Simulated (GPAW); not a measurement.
# Molecules between Al chains, relaxed: backbone and anchor

Which features of a molecule set its conductance between two Al chains?

Set-up. GPAW 26.7.0 in a basis of numerical atomic orbitals with PAW setups; lead and junction are solved self-consistently in repeated cells 9 Å or more across, their Hamiltonian and overlap matrices go into Green's functions with semi-infinite leads (ASE), and T is the Landauer transmission at zero bias, at the junction cell's Fermi level, for one spin or as the mean of both where a run is spin-polarised. Basis dzp, PBE. The molecule and the nearest metal atoms were first relaxed in the dzp basis, within the symmetry of the start (GPAW, PBE, forces under 0.05 eV/Å; an orbital basis tends to overbind).

The runs side by side:

```
             molecule  junction        T  conductance (G₀)  at (K)  thermopower (μV/K)
thiophene-2,5-dithiol      flat    0.212             0.215     300                   -
   ethene-1,2-dithiol      flat     0.18             0.189     300                41.6
butadiene-1,4-dithiol      flat    0.116             0.116     300                20.9
  propane-1,3-dithiol  not flat   0.0644            0.0741     300                77.6
  benzene-1,3-dithiol  not flat   0.0604             0.116     300                   -
   ethane-1,2-dithiol  not flat   0.0191            0.0206     300                57.9
benzene-1,4-diselenol  not flat   0.0179              0.02     300                   -
  benzoquinonedithiol      flat  0.00917            0.0103     300                55.4
```

**Reading.** T at the Fermi level spans 0.212 (thiophene-2,5-dithiol) to 0.00917 (benzoquinonedithiol). For benzene-1,3-dithiol the thermal average differs from T at the Fermi level by half or more: a resonance or a band edge of the lead lies within the thermal window. The geometric mean is 0.0594 for the 6 conjugated backbones and 0.0351 for the 2 saturated ones; the groups are small and differ in length, so these means don't test the role of conjugation. Of the 5 junctions with a thermopower over 2 μV/K, 5 have a positive one (T falls with energy at the Fermi level, as on the tail of a filled level) and 0 a negative one (T rises, as on the tail of an empty level).

**Limits.** Semilocal functionals put molecular levels too near the Fermi level, which raises T wherever those levels couple to the lead. An evenly spaced straight chain is an idealisation of an electrode: free chains dimerise or zigzag, and their density of states has sharper edges than a bulk metal's. Once the lead is aligned to the junction's end layer, its own Fermi level lies within 0.02 eV of the zero used here in the dzp runs. The order also hangs on where resonances happen to fall and on how π levels meet the chain's few channels, so it isn't intrinsic to the molecules. No run was spin-polarised, so magnetic states weren't tested. A dash stands where a band edge or a sharp feature lies too near the Fermi level for the energy step. Junctions whose dzp lead is shut at the Fermi level or whose end layer misses the lead by over 0.25 eV were left out, as were kinked alkane chains and, where atoms were relaxed, moves over 2 Å. Flat: chains and heavy atoms share one plane.

Wall times in the study that this comes from, which may hold more runs than are used here (GPAW, transmission, PBE, LCAO, k-mesh 1×1×2, basis dzp, transverse mesh 1×1), on shared hosts:

| formula | atoms | hardware | wall time |
| --- | --- | --- | --- |
| Al14H2C4S3 | 23 | 1 thread of Arm Neoverse V2 | 93 s |
| Al7HCS | 20 | 1 thread of Intel Xeon Platinum 8488C (Sapphire Rapids) | 90 s |
| Al7H2C2S | 24 | 1 thread of Arm Neoverse V1 | 89 s |
| Al14H6C3S2 | 25 | 1 thread of Arm Neoverse V1 | 2 min |
| Al7H2C3S | 26 | 1 thread of Arm Neoverse V2 | 1.7 min |
| Al7H2CS | 22 | 1 thread of Arm Neoverse V1 | 88 s |
| Al7H2C3Se | 26 | 1 thread of Arm Neoverse V1 | 1.8 min |
| Al7HC3SO | 26 | 1 thread of Arm Neoverse V2 | 2.1 min |

[Logs are printed without paths, hosts, clocks, repeated set-up lines and the standing remarks that a program may print on its own settings, such as how far it seeks lower states.]
